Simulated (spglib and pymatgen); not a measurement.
```cif
data_Rh2Ru2Si4Tb2
_chemical_formula_sum 'Tb2 Si4 Ru2 Rh2'
_space_group_name_H-M_alt 'I-4m2'
_space_group_IT_number 119
_space_group_name_Hall 'I -4 -2'
_cell_length_a 4.12709
_cell_length_b 4.12709
_cell_length_c 9.80366
_cell_angle_alpha 90.000
_cell_angle_beta 90.000
_cell_angle_gamma 90.000
loop_
_atom_site_label
_atom_site_type_symbol
_atom_site_symmetry_multiplicity
_atom_site_Wyckoff_symbol
_atom_site_fract_x
_atom_site_fract_y
_atom_site_fract_z
_atom_site_occupancy
Tb1 Tb 2 a 0.00000 0.00000 0.00000 1
Si1 Si 4 e 0.00000 0.00000 0.37306 1
Ru1 Ru 2 c 0.00000 0.50000 0.25000 1
Rh1 Rh 2 d 0.50000 0.00000 0.25000 1
```

Q: Which lines does a powder of this crystal give with Cu Kα radiation (λ = 1.54184 Å)?

A: Simulated powder pattern, Cu Kα, λ = 1.54184 Å (kinematic, ideal powder, no thermal factors, no anomalous dispersion; the 30 strongest lines at most, above 1 %, up to 2θ = 90°):

```
2θ (°)  d (Å)  I/Imax (%)    hkl
------  -----  ----------  -----
18.10   4.902         3.4  (002)
23.39   3.804          29  (101)
35.02   2.562          32  (103)
35.81   2.508         100  (112)
36.67   2.451          17  (004)
43.87   2.064          38  (200)
48.50   1.877         3.3  (114)
50.30   1.814         8.2  (211)
51.61   1.771          10  (105)
57.33   1.607          15  (213)
58.47   1.579          17  (204)
63.79   1.459          12  (220)
65.47   1.426          17  (116)
68.93   1.362         1.6  (301)
70.01   1.344         8.0  (215)
71.08   1.326         1.4  (107)
74.89   1.268         3.4  (303)
75.36   1.261          22  (312)
75.89   1.254         7.7  (224)
77.97   1.225         3.4  (008)
84.01   1.152         1.2  (314)
85.39   1.137         1.8  (321)
86.40   1.126         2.4  (305)
87.42   1.116         1.6  (217)
```

Structure: Materials Project mp-1217478, relaxed with DFT. (spglib and pymatgen; tolerance 0.01 Å.)
